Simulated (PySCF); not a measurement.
Gas-phase reaction: ZrCl4 + H2 + O = ZrCl3OH + HCl

Energies from PySCF, thermal terms from the rigid-rotor harmonic-oscillator model, ideal gas at 1 bar. † marks an energy on the PBE0/def2-TZVP geometry and frequencies; other levels use their own. MP2 freezes the core. Open shells (unrestricted): O (multiplicity 3); the rest are closed-shell singlets. Spin-orbit splitting is ignored; it lowers the true energy and changes the entropy of O. Zr: scalar-relativistic def2 core potential, no spin-orbit coupling. ZrCl3OH: computed as isolated molecules; such fragments, hydroxides, amides, oligomers or adducts are transient or little studied in the gas. MP2 isn't extrapolated to the basis-set limit.

PBE/def2-SVP gives ΔH°(298 K) = -500 kJ.

**Question.** What do PBE0/def2-QZVP†, MP2/def2-TZVPP†, BLYP/def2-TZVP† give?

**Answer.** PBE0/def2-QZVP†: -474 kJ; MP2/def2-TZVPP†: -492 kJ; BLYP/def2-TZVP†: -472 kJ. For scale, ΔH°(298 K) is -500 kJ at this level, -475 kJ at ωB97M-V/def2-TZVP†, and runs from -788 to -263 kJ over the 18 levels computed († marks an energy on the PBE0/def2-TZVP geometry).
